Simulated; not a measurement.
We look at the energy of the reaction as written. Reaction: 12 V2O5 (Pmmn) → cell A + 1/2 O2 (gas). A negative value means that the right-hand side lies lower.

Cell A: a cell of composition V24O59, 3.33 g/cm³, volume and shape relaxed; metallic (partly filled levels) with PBE; spin state with PBE: parallel moments, net moment 1.7 μB a cell, k-point mesh 3×3×4.
```yaml
crystal:
  lattice:
    - [10.66968, 0.00000, 0.00000]
    - [0.00000, 11.55024, 0.02541]
    - [0.00000, 0.01867, 8.77793]
  atoms:
    - { symbol: V, position: [0.00023, 0.14782, 0.44338] }
    - { symbol: V, position: [0.99976, 0.85111, 0.44228] }
    - { symbol: V, position: [0.16471, 0.35510, 0.05329] }
    - { symbol: V, position: [0.16661, 0.65133, 0.05480] }
    - { symbol: O, position: [0.99882, 0.99964, 0.49695] }
    - { symbol: O, position: [0.16946, 0.50207, 0.99898] }
    - { symbol: O, position: [0.00267, 0.14548, 0.26271] }
    - { symbol: O, position: [0.00085, 0.85524, 0.26174] }
    - { symbol: O, position: [0.16282, 0.35658, 0.23416] }
    - { symbol: O, position: [0.16889, 0.64642, 0.23514] }
    - { symbol: O, position: [0.17004, 0.17880, 0.49864] }
    - { symbol: O, position: [0.16599, 0.82127, 0.49976] }
    - { symbol: O, position: [0.00063, 0.31892, 0.99807] }
    - { symbol: O, position: [0.00047, 0.68059, 0.00172] }
    - { symbol: V, position: [0.99997, 0.14793, 0.94265] }
    - { symbol: V, position: [0.99954, 0.85183, 0.94285] }
    - { symbol: V, position: [0.16685, 0.35144, 0.55831] }
    - { symbol: V, position: [0.16606, 0.64906, 0.55611] }
    - { symbol: O, position: [0.99957, 0.00070, 0.99812] }
    - { symbol: O, position: [0.17027, 0.49928, 0.50449] }
    - { symbol: O, position: [0.00218, 0.14470, 0.76210] }
    - { symbol: O, position: [0.99811, 0.85590, 0.76247] }
    - { symbol: O, position: [0.17109, 0.35141, 0.73913] }
    - { symbol: O, position: [0.16634, 0.64648, 0.73653] }
    - { symbol: O, position: [0.16961, 0.17858, 0.99870] }
    - { symbol: O, position: [0.16652, 0.82239, 0.99629] }
    - { symbol: O, position: [0.00169, 0.31817, 0.50510] }
    - { symbol: O, position: [0.00072, 0.67879, 0.50008] }
    - { symbol: V, position: [0.33333, 0.14715, 0.44239] }
    - { symbol: V, position: [0.33333, 0.84992, 0.44599] }
    - { symbol: V, position: [0.50196, 0.35510, 0.05329] }
    - { symbol: V, position: [0.50006, 0.65133, 0.05480] }
    - { symbol: O, position: [0.33333, 0.00606, 0.50117] }
    - { symbol: O, position: [0.49720, 0.50207, 0.99898] }
    - { symbol: O, position: [0.33333, 0.13650, 0.24481] }
    - { symbol: O, position: [0.33333, 0.86113, 0.26597] }
    - { symbol: O, position: [0.50385, 0.35658, 0.23416] }
    - { symbol: O, position: [0.49778, 0.64642, 0.23514] }
    - { symbol: O, position: [0.49663, 0.17880, 0.49864] }
    - { symbol: O, position: [0.50068, 0.82127, 0.49976] }
    - { symbol: O, position: [0.33333, 0.31588, 0.00994] }
    - { symbol: O, position: [0.33333, 0.68361, 0.99650] }
    - { symbol: V, position: [0.33333, 0.14477, 0.04459] }
    - { symbol: V, position: [0.33333, 0.84904, 0.93380] }
    - { symbol: V, position: [0.49981, 0.35144, 0.55831] }
    - { symbol: V, position: [0.50060, 0.64906, 0.55611] }
    - { symbol: O, position: [0.33333, 0.00577, 0.98111] }
    - { symbol: O, position: [0.49639, 0.49928, 0.50449] }
    - { symbol: O, position: [0.33333, 0.85362, 0.75330] }
    - { symbol: O, position: [0.49558, 0.35141, 0.73913] }
    - { symbol: O, position: [0.50032, 0.64648, 0.73653] }
    - { symbol: O, position: [0.49705, 0.17858, 0.99870] }
    - { symbol: O, position: [0.50014, 0.82239, 0.99629] }
    - { symbol: O, position: [0.33333, 0.31463, 0.50122] }
    - { symbol: O, position: [0.33333, 0.68234, 0.49872] }
    - { symbol: V, position: [0.66644, 0.14782, 0.44338] }
    - { symbol: V, position: [0.66691, 0.85111, 0.44228] }
    - { symbol: V, position: [0.83333, 0.35147, 0.05313] }
    - { symbol: V, position: [0.83333, 0.64860, 0.05679] }
    - { symbol: O, position: [0.66785, 0.99964, 0.49695] }
    - { symbol: O, position: [0.83333, 0.50018, 0.00074] }
    - { symbol: O, position: [0.66400, 0.14548, 0.26271] }
    - { symbol: O, position: [0.66581, 0.85524, 0.26174] }
    - { symbol: O, position: [0.83333, 0.35332, 0.23357] }
    - { symbol: O, position: [0.83333, 0.64378, 0.23714] }
    - { symbol: O, position: [0.83333, 0.18111, 0.49527] }
    - { symbol: O, position: [0.83333, 0.81744, 0.49679] }
    - { symbol: O, position: [0.66604, 0.31892, 0.99807] }
    - { symbol: O, position: [0.66620, 0.68059, 0.00172] }
    - { symbol: V, position: [0.66669, 0.14793, 0.94265] }
    - { symbol: V, position: [0.66713, 0.85183, 0.94285] }
    - { symbol: V, position: [0.83333, 0.35052, 0.55726] }
    - { symbol: V, position: [0.83333, 0.64736, 0.55497] }
    - { symbol: O, position: [0.66710, 0.00070, 0.99812] }
    - { symbol: O, position: [0.83333, 0.49825, 0.50097] }
    - { symbol: O, position: [0.66448, 0.14470, 0.76210] }
    - { symbol: O, position: [0.66855, 0.85590, 0.76247] }
    - { symbol: O, position: [0.83333, 0.35409, 0.73775] }
    - { symbol: O, position: [0.83333, 0.64403, 0.73536] }
    - { symbol: O, position: [0.83333, 0.17975, 0.99519] }
    - { symbol: O, position: [0.83333, 0.81895, 0.99947] }
    - { symbol: O, position: [0.66498, 0.31817, 0.50510] }
    - { symbol: O, position: [0.66595, 0.67879, 0.50008] }
```

Reference: V2O5 (Pmmn), 14 atoms in the cell; this is a cell whose start was taken from, or built on, an entry of a structure database, and that this text hasn't matched to a measured one; spin state with PBE: no moments, k-point mesh 10×8×4 on the run's own vectors.
```yaml
crystal:
  lattice:
    - [-3.54414, 0.00000, 0.00000]
    - [0.00000, 0.00000, -4.39742]
    - [0.00000, -11.60135, 0.00000]
  atoms:
    - { symbol: V, position: [0.00000, 0.11256, 0.85218] }
    - { symbol: V, position: [0.00000, 0.11256, 0.14782] }
    - { symbol: V, position: [0.50000, 0.88744, 0.64782] }
    - { symbol: V, position: [0.50000, 0.88744, 0.35218] }
    - { symbol: O, position: [0.00000, 0.00331, 0.00000] }
    - { symbol: O, position: [0.50000, 0.99669, 0.50000] }
    - { symbol: O, position: [0.00000, 0.47271, 0.85527] }
    - { symbol: O, position: [0.00000, 0.47271, 0.14473] }
    - { symbol: O, position: [0.50000, 0.52729, 0.64473] }
    - { symbol: O, position: [0.50000, 0.52729, 0.35527] }
    - { symbol: O, position: [0.50000, 0.00355, 0.81882] }
    - { symbol: O, position: [0.50000, 0.00355, 0.18118] }
    - { symbol: O, position: [0.00000, 0.99645, 0.68118] }
    - { symbol: O, position: [0.00000, 0.99645, 0.31882] }
```

Reference: an isolated O2 molecule (triplet) in a box of 11 × 11 × 13 Å.

All numbers come from an electronic-structure code, plane waves with PAW, the program's default PAW set, cutoff 420 eV, 500 eV for r2SCAN. The structures are at rest with PBE+D3(BJ); other levels are single points on them. Neutral cells; Fermi-Dirac smearing of at most 0.05 eV in the solids, energies taken to zero width. The lattices are those relaxed with PBE+D3(BJ), so at other levels the solids can be strained, which adds to the spread. Larger cells are relaxed from a start prepared with the learned potential CHGNet, on a coarser mesh till forces fall under 0.03 eV/Å, which some starts already meet. A dispersion term (D3(BJ), or D4 for r2SCAN) was computed beside these levels and is taken off wherever the name lacks it. The PAW files were made for PBE and serve at the other functionals too. Space groups of crystals are read within 0.01 Å. Static lattices, no vibrational contributions. The structures are the rest points that the relaxations reached, not proven lowest. The d electrons get no Hubbard U. No search over spin orders was made beyond those shown. No correction for cell size. The state moves with the level: A has a net moment of 1.9 μB with r2SCAN and 1.7 μB with PBE. The state moves with the level: A has a net moment of 1.9 μB with r2SCAN+D4 and 1.7 μB with PBE. Cell A has symmetry Pm within 0.02 Å and got no random move, so less symmetric positions, which may lie lower, weren't tried.

### Question
Estimate the value that PBE+D3(BJ) returns for this input.

### Answer
2.19 eV, for 12 V2O5 (Pmmn) → cell A + 1/2 O2 (gas).

### Question
List the value at the remaining levels and say how far they part.

### Answer
```tsv
Functional	value (eV)	less PBE+D3(BJ)
PBE	2.00	-0.19
r2SCAN	2.12	-0.07
r2SCAN+D4	2.21	0.02
```

The levels shown span 0.21 eV, from PBE (2.00) to r2SCAN+D4 (2.21).
